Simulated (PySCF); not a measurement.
C11H7F3S, SMILES c1c(sc(c1)-c1ccccc1)C(F)(F)F, GFN2-xTB optimised geometry.

```
22

F      4.50    -0.55     1.06
C      3.97    -1.19     0.00
F      4.47    -2.44     0.03
F      4.50    -0.60    -1.09
C      2.49    -1.19     0.00
C      1.67    -2.28     0.00
C      0.31    -1.92     0.00
C      0.10    -0.57     0.00
C     -1.16     0.16     0.00
C     -2.37    -0.50    -0.23
C     -3.56     0.20    -0.22
C     -3.57     1.57     0.01
C     -2.37     2.23     0.23
C     -1.18     1.53     0.23
S      1.61     0.29     0.00
H      2.03    -3.30     0.01
H     -0.48    -2.65     0.01
H     -2.38    -1.56    -0.42
H     -4.49    -0.32    -0.40
H     -4.50     2.11     0.02
H     -2.37     3.30     0.41
H     -0.25     2.06     0.40
```

Density from PBE/def2-SVP (PySCF) at that geometry.

Minimum of the electron density along straight lines between bonded atoms, close to the bond critical point (lines longer than 1.1 times the sum of covalent radii, or with two minima, are not listed):

| bond | length / Å | ρ at the minimum / e bohr⁻³ | ∇²ρ there / e bohr⁻⁵ | position (fraction from the first atom) |
|---|---|---|---|---|
| F1–C2 | 1.347 | 0.275 | -0.32 | 0.65 |
| C2–F3 | 1.341 | 0.277 | -0.27 | 0.35 |
| C2–F4 | 1.347 | 0.275 | -0.32 | 0.35 |
| C2–C5 | 1.484 | 0.273 | -0.67 | 0.52 |
| C5–C6 | 1.365 | 0.315 | -0.76 | 0.51 |
| C6–C7 | 1.404 | 0.298 | -0.71 | 0.50 |
| C7–C8 | 1.372 | 0.314 | -0.76 | 0.49 |
| C8–C9 | 1.450 | 0.274 | -0.64 | 0.51 |
| C9–C10 | 1.397 | 0.302 | -0.73 | 0.50 |
| C10–C11 | 1.381 | 0.311 | -0.77 | 0.50 |
| C11–C12 | 1.385 | 0.309 | -0.77 | 0.50 |
| C12–C13 | 1.386 | 0.309 | -0.76 | 0.50 |
| C9–C14 | 1.396 | 0.303 | -0.73 | 0.50 |
| C13–C14 | 1.381 | 0.311 | -0.77 | 0.50 |
| C5–S15 | 1.725 | 0.211 | -0.44 | 0.47 |
| C8–S15 | 1.739 | 0.207 | -0.41 | 0.46 |
| C6–H16 | 1.075 | 0.283 | -1.09 | 0.64 |
| C7–H17 | 1.074 | 0.283 | -1.07 | 0.63 |
| C10–H18 | 1.079 | 0.282 | -1.06 | 0.63 |
| C11–H19 | 1.080 | 0.281 | -1.05 | 0.63 |
| C12–H20 | 1.079 | 0.281 | -1.06 | 0.63 |
| C13–H21 | 1.080 | 0.282 | -1.06 | 0.63 |
| C14–H22 | 1.081 | 0.281 | -1.04 | 0.63 |
